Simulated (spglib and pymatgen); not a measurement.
LaP2 structure problem

Space group Cc (No. 9); a = 12.5880 Å, b = 14.0189 Å, c = 8.8731 Å, α = 90.00°, β = 134.66°, γ = 90.00°

```
atom  site  symmetry       x       y       z
----  ----  --------  ------  ------  ------
La      4a         1  0.3707  0.0380  0.4429
La      4a         1  0.2508  0.6921  0.0007
La      4a         1  0.4745  0.4572  0.3545
La      4a         1  0.0467  0.7280  0.1954
P       4a         1  0.3355  0.6148  0.4041
P       4a         1  0.1843  0.5350  0.3981
P       4a         1  0.1649  0.3708  0.0896
P       4a         1  0.3323  0.2554  0.2496
P       4a         1  0.4340  0.1328  0.7986
P       4a         1  0.1918  0.1277  0.5984
P       4a         1  0.0752  0.1208  0.2622
P       4a         1  0.2657  0.1310  0.0477
```

Problem. Which lines does a powder of this crystal give with neutron radiation (λ = 1.5401 Å)?

Solution. Simulated powder pattern, neutron, λ = 1.5401 Å (kinematic, ideal powder, no thermal factors, coherent scattering alone; the 30 strongest lines at most, above 1 %, up to 2θ = 90°):

| 2θ (°) | d (Å) | I/Imax (%) | hkl |
|---|---|---|---|
| 29.11 | 3.064 | 21 | (041) |
| 29.13 | 3.062 | 27 | (-2 4 1) |
| 29.35 | 3.039 | 36 | (131) |
| 29.49 | 3.026 | 34 | (-3 3 2) |
| 30.59 | 2.919 | 17 | (310) |
| 31.05 | 2.877 | 41 | (022) |
| 31.12 | 2.871 | 18 | (-4 2 2) |
| 33.48 | 2.673 | 32 | (-1 5 1) |
| 34.17 | 2.621 | 100 | (-4 2 1) |
| 34.34 | 2.609 | 99 | (-2 2 3) |
| 35.66 | 2.515 | 19 | (330) |
| 39.19 | 2.296 | 50 | (151) |
| 39.29 | 2.290 | 56 | (-3 5 2) |
| 41.17 | 2.190 | 26 | (-4 4 3)+(-2 6 1) |
| 45.28 | 2.001 | 42 | (202) |
| 45.64 | 1.985 | 48 | (-6 0 4) |
| 50.93 | 1.791 | 26 | (171) |
| 51.02 | 1.788 | 25 | (-3 7 2) |
| 61.36 | 1.509 | 18 | (550) |
| 61.58 | 1.504 | 35 | (-7 5 3)+(-1 5 4) |
| 61.80 | 1.499 | 29 | (-5 5 5) |
| 66.04 | 1.413 | 24 | (-8 0 2) |
| 70.55 | 1.333 | 18 | (173) |
| 70.67 | 1.332 | 30 | (-7 7 3)+(-1 7 4) |
| 70.87 | 1.328 | 19 | (-5 7 5) |
| 75.64 | 1.256 | 20 | (-4 10 1) |
| 75.73 | 1.255 | 23 | (-2 10 3) |
| 76.32 | 1.246 | 20 | (621) |
| 76.62 | 1.242 | 17 | (025) |
| 80.08 | 1.197 | 17 | (-9 5 6) |

The structure is the DFT-relaxed one (GGA, GGA+U or r2SCAN) of Materials Project entry mp-2804. Worked out with spglib and pymatgen to 0.01 Å.
